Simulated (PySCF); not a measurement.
Gas-phase reaction: C4H8 (isobutene) = C4H8 (cyclic)

Computed with PySCF and rigid-rotor harmonic-oscillator thermochemistry at 1 bar. 'Table' is the NASA 1993 thermochemical table (part measured, part estimated). † marks an energy on the PBE0/def2-TZVP geometry and frequencies. MP2 freezes the core. All species are closed-shell singlets. MP2 isn't extrapolated to the basis-set limit; its ΔH°(298 K) is 31.4 kJ in def2-SVP and 35.5 kJ in def2-TZVPP. The harmonic model lacks anharmonicity and excited electronic states, which grow with temperature; levels with a mode under 35 cm⁻¹ are left out. Internal rotation in C4H8 (isobutene) is treated as a harmonic vibration of one conformer, which makes the entropy rough. The table's entry may be an old estimate for C4H8 (cyclic) (not checked at source).

```
level               ΔH°(298 K), kJ  minus table  ΔG°(600 K), kJ
------------------  --------------  -----------  --------------
table                         45.5            -            64.3
M06-2X/def2-TZVP†             40.8         -4.7            58.3
MP2/def2-SVP†                 31.4        -14.1            48.9
MP2/def2-TZVPP†               35.5        -10.0            53.0
PBE0/def2-QZVP†               30.9        -14.6            48.5
ωB97X-V/def2-TZVP†            29.4        -16.1            47.0
```
